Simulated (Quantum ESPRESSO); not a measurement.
```xyz
10
Lattice="0.0000 4.6403 4.6403 4.6403 0.0000 4.6403 4.6403 4.6403 0.0000" Properties=species:S:1:pos:R:3 pbc="T T T"
K      4.6403     4.6403     4.6403
Rb     6.9605     6.9605     6.9605
Rb     2.3202     2.3202     2.3202
Tl     0.0000     0.0000     0.0000
F      2.1619     4.6403     4.6403
F      7.1188     4.6403     4.6403
F      4.6403     2.1619     4.6403
F      4.6403     7.1188     4.6403
F      4.6403     4.6403     2.1619
F      4.6403     4.6403     7.1188
```
Geometry: a computed entry of the Materials Project; it was not checked against measured cells. It is KRb2TlF6 in Fm-3m; whether this form has been observed was not checked. Stability against distortions was not tested. Forces on the atoms reach 0.18 eV/Å at this level.

A lattice sum over point charges, one formal value an element (K +1, Rb +1, Tl +3, F -1), with no Sternheimer factor, costs far less than a self-consistent run. Taken along the main axis of each site's self-consistent tensor, it gives:

```json
[
 {"site": "F (atoms 5, 6, 7, 8, 9, 10)", "V along that axis, point charges (a.u.)": "0.076"}
]
```

Problem. How do the values of the PAW reconstruction of the field gradient on a scalar-relativistic PBE ground state (a modified build of Quantum ESPRESSO, JTH datasets) compare?

Solution. 
| site | Vzz, PAW (a.u.) | PAW over point charges |
|---|---|---|
| F | 0.879 | 12 |
  Cores are frozen. Against all-electron runs on small test molecules, this scheme's |Vzz| missed by −6 to +4 % (−29 % in KF) on F.
